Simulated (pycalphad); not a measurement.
Phase fractions of Zn-34.4Cr (at.%)

Source of the numbers: pycalphad with the COST 507 light-alloy database (1999); pressure 1 atm. No gas phase is included, though pure Zn would boil below 1450 K. These are 1990s assessments: newer ones move some temperatures and phases. Phase fractions are per mole of atoms. Kinetics are ignored, which matters at the lower temperatures.

```tsv
T (K)	liquid	bcc	CRZN13
1450	0.797	0.203	-
1400	0.765	0.235	-
1350	0.742	0.258	-
1300	0.723	0.277	-
1250	0.709	0.291	-
1200	0.698	0.302	-
1150	0.688	0.312	-
1100	0.681	0.319	-
1050	0.675	0.325	-
1000	0.670	0.330	-
950	0.666	0.334	-
900	0.663	0.337	-
850	0.661	0.339	-
800	0.659	0.341	-
750	-	0.294	0.706
700	-	0.294	0.706
650	-	0.294	0.706
600	-	0.294	0.706
550	-	0.294	0.706
500	-	0.294	0.706
450	-	0.294	0.706
400	-	0.294	0.706
350	-	0.294	0.706
```

Database names, with the compositions (at.%) that they take in these runs: CRZN13: Zn 93 Cr 7.
